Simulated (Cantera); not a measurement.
Input (Python, Cantera) and output of one run.

```python
import numpy as np
import cantera as ct

gas_names = """
    Br Br2 N N2 Si SiBr SiBr2 SiBr3 SiBr4 SiN Si2 Si2N Si3
""".split()
cond_names = """
    Br2(cr) Br2(L) Si(cr) Si(L) Si3N4(a)
""".split()


def load(file, names, dense=False):
    # The tables refer to 1 bar. Condensed volumes are neglected.
    table = {s.name: s for s in ct.Species.list_from_file(file)}
    out = []
    for n in names:
        d = dict(table[n].input_data)
        d["thermo"] = dict(d["thermo"], **{"reference-pressure": 1e5})
        if dense:
            d["equation-of-state"] = {"model": "constant-volume", "density": "1e6 g/cm^3"}
        out.append(ct.Species.from_dict(d))
    return out


gas = ct.Solution(thermo="ideal-gas", species=load("nasa_gas.yaml", gas_names))
cond = {s.name: ct.Solution(thermo="fixed-stoichiometry", species=[s], name=s.name)
        for s in load("nasa_condensed.yaml", cond_names, dense=True)}
atoms = {
    'Si': {'Si': 1},
    'Br2': {'Br': 2},
    'N2': {'N': 2},
}
top_T = {'Si3N4(a)': 2400}  # K; cautious upper limits of use, not melting points


def equilibrate(T, P, feed):
    n = {}
    for name, mol in feed.items():
        for a, k in atoms[name].items():
            n[a] = n.get(a, 0.0) + k * mol
    gas.TPX = T, P, n
    mass = sum(n.values()) * gas.mean_molecular_weight
    gas.equilibrate("TP")
    valid = [c for c in cond.values() if c.min_temp <= T <= top_T.get(c.name, c.max_temp)]
    mix = ct.Mixture([(gas, mass / gas.mean_molecular_weight)] + [(c, 0.0) for c in valid])
    mix.T, mix.P = T, P
    mix.equilibrate("TP", solver="vcs", rtol=1e-11, max_steps=5000)
    return mix


results = []
feed = {'Si': 1, 'Br2': 4.8, 'N2': 91}  # mol
P = 90  # Pa
for T in [1048, 1098, 1148, 1198, 1248, 1298, 1348, 1398, 1448, 1498, 1548, 1598, 1648]:
    mix = equilibrate(T, P, feed)
    results.append((T, P, feed, dict(zip(mix.species_names, mix.species_moles))))

top = {s: max(r[3][s] / sum(r[3][g] for g in gas_names) for r in results) for s in gas_names}
cols = sorted((s for s in top if top[s] > 1e-06), key=lambda s: -top[s])[:6]
seen = [c for c in cond_names if any(r[3].get(c, 0) > 1e-12 for r in results)]
print("log10 of partial pressures in bar; condensed amounts in mol")
print(f"{'T/K':>10s}" + "".join(f"{s[:9]:>10s}" for s in cols + seen))
for T, P, feed, n in results:
    ng = sum(n[g] for g in gas_names)
    print(f"{T:10.4g}" + "".join(f"{np.log10(max(n[s] / ng * P / 1e5, 1e-99)):10.3f}" for s in cols)
          + "".join(f"{n.get(c, 0):10.4g}" for c in seen))
```

It prints:

```
log10 of partial pressures in bar; condensed amounts in mol
       T/K        N2        Br       Br2     SiBr4     SiBr2     SiBr3
      1048    -3.071    -4.500    -4.987    -5.030   -11.007    -9.137
      1098    -3.073    -4.397    -5.226    -5.033    -9.894    -8.509
      1148    -3.075    -4.339    -5.518    -5.034    -8.804    -7.899
      1198    -3.076    -4.311    -5.835    -5.038    -7.760    -7.318
      1248    -3.076    -4.295    -6.148    -5.051    -6.789    -6.783
      1298    -3.077    -4.273    -6.422    -5.116    -5.962    -6.350
      1348    -3.080    -4.228    -6.628    -5.343    -5.412    -6.141
      1398    -3.083    -4.187    -6.821    -5.815    -5.160    -6.207
      1448    -3.084    -4.171    -7.044    -6.450    -5.079    -6.443
      1498    -3.085    -4.166    -7.274    -7.117    -5.057    -6.726
      1548    -3.085    -4.164    -7.495    -7.760    -5.050    -7.009
      1598    -3.085    -4.164    -7.704    -8.368    -5.048    -7.278
      1648    -3.085    -4.163    -7.901    -8.942    -5.048    -7.534
```

Equilibrium computed with Cantera from the NASA thermochemical tables; the gas is ideal and each condensed phase is pure. The tables' values for SiBr3, SiBr are old estimates; treat these amounts as uncertain.
